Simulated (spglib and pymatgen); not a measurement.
Space group P6₃/mcm (No. 193); a = b = 8.778 Å, c = 6.727 Å, α = β = 90.00°, γ = 120.00°

```tsv
atom	site	symmetry	x	y	z
Nd	4d	3.2	0.3333	0.6667	0.0000
Nd	6g	m2m	0.2242	0.2242	0.2500
Si	6g	m2m	0.5912	0.5912	0.2500
C	2b	-3.m	0.0000	0.0000	0.0000
```

Q: Expand the sites to the full conventional cell.

A: 18 atoms, in fractional coordinates:

| atom | x | y | z |
|---|---|---|---|
| Nd | 0.3333 | 0.6667 | 0.0000 |
| Nd | 0.3333 | 0.6667 | 0.5000 |
| Nd | 0.6667 | 0.3333 | 0.0000 |
| Nd | 0.6667 | 0.3333 | 0.5000 |
| Nd | 0.0000 | 0.2242 | 0.7500 |
| Nd | 0.0000 | 0.7758 | 0.2500 |
| Nd | 0.2242 | 0.0000 | 0.7500 |
| Nd | 0.2242 | 0.2242 | 0.2500 |
| Nd | 0.7758 | 0.0000 | 0.2500 |
| Nd | 0.7758 | 0.7758 | 0.7500 |
| Si | 0.0000 | 0.4088 | 0.2500 |
| Si | 0.0000 | 0.5912 | 0.7500 |
| Si | 0.4088 | 0.0000 | 0.2500 |
| Si | 0.4088 | 0.4088 | 0.7500 |
| Si | 0.5912 | 0.0000 | 0.7500 |
| Si | 0.5912 | 0.5912 | 0.2500 |
| C | 0.0000 | 0.0000 | 0.0000 |
| C | 0.0000 | 0.0000 | 0.5000 |

Coordinates from mp-1189002 of the Materials Project (computed, not measured). (spglib and pymatgen; tolerance 0.01 Å.)
